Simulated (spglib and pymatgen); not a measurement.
```yaml
crystal:
  lattice:
    - [7.46135, 0.00000, 0.00000]
    - [0.00000, 4.81773, 0.00000]
    - [0.00000, 0.00000, 8.95411]
  atoms:
    - { symbol: Yb, position: [0.34352, 0.75000, 0.57600] }
    - { symbol: Yb, position: [0.65648, 0.25000, 0.42400] }
    - { symbol: Yb, position: [0.15648, 0.25000, 0.07600] }
    - { symbol: Yb, position: [0.84352, 0.75000, 0.92400] }
    - { symbol: Yb, position: [0.01937, 0.25000, 0.68094] }
    - { symbol: Yb, position: [0.98063, 0.75000, 0.31906] }
    - { symbol: Yb, position: [0.48063, 0.75000, 0.18094] }
    - { symbol: Yb, position: [0.51937, 0.25000, 0.81906] }
    - { symbol: Ge, position: [0.25139, 0.25000, 0.39670] }
    - { symbol: Ge, position: [0.74861, 0.75000, 0.60330] }
    - { symbol: Ge, position: [0.24861, 0.75000, 0.89670] }
    - { symbol: Ge, position: [0.75139, 0.25000, 0.10330] }
```

Problem. Write the same structure as an XYZ file.

Solution. 
```xyz
12
Lattice="7.4614 0.0000 0.0000 0.0000 4.8177 0.0000 0.0000 0.0000 8.9541" Properties=species:S:1:pos:R:3 pbc="T T T"
Yb     2.5631     3.6133     5.1576
Yb     4.8982     1.2044     3.7965
Yb     1.1676     1.2044     0.6805
Yb     6.2938     3.6133     8.2736
Yb     0.1445     1.2044     6.0972
Yb     7.3168     3.6133     2.8569
Yb     3.5861     3.6133     1.6202
Yb     3.8752     1.2044     7.3340
Ge     1.8757     1.2044     3.5521
Ge     5.5856     3.6133     5.4020
Ge     1.8550     3.6133     8.0292
Ge     5.6064     1.2044     0.9250
```

Structure: Materials Project mp-1694, relaxed with DFT. Worked out with spglib and pymatgen to 0.01 Å.
